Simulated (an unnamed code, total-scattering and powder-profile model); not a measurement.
**Two scans of MgNiAg**

Space group P3m1 (no. 156), a = 2.8931 Å, c = 6.5367 Å.

```csv
site,atom,x,y,z
1b,Ag,1/3,2/3,0.9856
1c,Ni,2/3,1/3,0.6560
1a,Mg,0,0,0.3517
```

A made-up structure: cell and coordinates come from a PBE relaxation of a made-up starting structure.

Simulated profile: kinematic lines, pseudo-Voigt shape with a Gaussian part from the instrument and a Lorentzian part 0.9λ/(D cos θ) + 4ε tan θ from the sample; no absorption or asymmetry.

Set-up: Cu Kα1+Kα2 X-rays, λ = 1.5406 Å (Kα1); 5° to 90° in steps of 0.01°; instrument width H² = U tan²θ + V tan θ + W with U = 0.00991, V = -0.00257, W = 0.011 deg²; strongest peak 10000 counts, Poisson noise, background 5 % of it at low angle.

Reference scan (large, strain-free, randomly oriented crystallites), peaks as picked:

```csv
2θ (°),height,FWHM (°)
13.545,69.3,0.112
27.279,13.3,0.139
35.821,14.9,0.165
38.453,100.0,0.164
41.416,22.0,0.171
45.586,55.2,0.180
55.880,7.6,0.128
56.233,1.2,0.067
64.349,14.9,0.113
64.522,7.2,0.080
66.101,3.7,0.111
66.303,1.7,0.072
68.500,13.1,0.122
68.686,6.5,0.077
71.236,3.3,0.128
71.422,1.7,0.083
72.193,0.7,0.109
75.888,1.3,0.116
77.527,8.8,0.128
77.744,4.3,0.103
79.459,13.2,0.128
79.702,6.2,0.111
82.374,6.7,0.136
82.614,3.6,0.100
```

Second sample, same set-up:

| 2θ (°) | height | FWHM (°) |
| --- | --- | --- |
| 13.545 | 63.2 | 0.161 |
| 27.290 | 13.1 | 0.184 |
| 35.828 | 15.0 | 0.203 |
| 38.462 | 100.0 | 0.211 |
| 41.417 | 21.8 | 0.221 |
| 45.595 | 53.6 | 0.233 |
| 55.871 | 7.3 | 0.274 |
| 64.353 | 13.6 | 0.300 |
| 66.100 | 3.3 | 0.305 |
| 68.499 | 11.9 | 0.311 |
| 71.231 | 3.0 | 0.309 |
| 72.204 | 0.6 | 0.281 |
| 75.914 | 1.0 | 0.375 |
| 77.517 | 7.8 | 0.234 |
| 79.458 | 11.4 | 0.369 |
| 82.371 | 5.9 | 0.235 |
| 83.308 | 5.8 | 0.197 |

Picked widths are read at half the prominence, so those of peaks with close neighbours or at the end of the range are artefacts.

With this source every line has a Kα2 partner of half the height 0.285° tan θ higher; where the pair is resolved both are picked and the widths read narrow. Widths of the Kα1 components of isolated lines, as a doublet fit would give them without noise (reference, second sample): 001 0.104° and 0.153°, 002 0.105° and 0.155°, 100 0.106° and 0.157°, 101 0.106° and 0.158°, 003 0.107° and 0.159°, 012 0.108° and 0.161°, 110 0.115° and 0.173°, 111 0.116° and 0.175°, 104 0.118° and 0.177°, 112 0.119° and 0.179°, 021 0.124° and 0.186°, 113 0.125° and 0.189°.

Q: Name the cause of the difference and estimate its size.

The peaks are wider. Take the Kα1 widths H, against H₀ of the reference:

| hkl | 2θ (°) | H (°) | H₀ (°) | β cos θ (10⁻³) | 4 sin θ |
| --- | --- | --- | --- | --- | --- |
| 001 | 13.54 | 0.153 | 0.104 | 1.422 | 0.471 |
| 002 | 27.26 | 0.155 | 0.105 | 1.420 | 0.943 |
| 100 | 35.81 | 0.157 | 0.106 | 1.421 | 1.230 |
| 101 | 38.45 | 0.158 | 0.106 | 1.420 | 1.317 |
| 003 | 41.41 | 0.159 | 0.107 | 1.420 | 1.414 |
| 012 | 45.58 | 0.161 | 0.108 | 1.420 | 1.550 |
| 110 | 64.35 | 0.173 | 0.115 | 1.420 | 2.130 |
| 111 | 66.10 | 0.175 | 0.116 | 1.421 | 2.182 |
| 104 | 68.50 | 0.177 | 0.118 | 1.420 | 2.251 |
| 112 | 71.23 | 0.179 | 0.119 | 1.422 | 2.329 |
| 021 | 77.52 | 0.186 | 0.124 | 1.420 | 2.504 |
| 113 | 79.46 | 0.189 | 0.125 | 1.422 | 2.557 |

With β = H − H₀²/H in radians, a Williamson–Hall line β cos θ = 0.9λ/D + 4ε sin θ has intercept 1.420×10⁻³ and slope 0.000×10⁻³, so D ≈ 98 nm and no strain shows.

The simulation used crystallites of 100 nm.

Run time: 32 s on 4 threads of Arm Neoverse V1, shared host (unnamed code, cell relaxation, PBE, spin-polarised, MgNiAg, 3 atoms, k-mesh 10×10×4, cutoff 420 eV).

[Logs are printed without paths, hosts, clocks, repeated set-up lines and the standing remarks that a program may print on its own settings, such as how far it seeks lower states.]

[A formula made up here can match a known compound.]
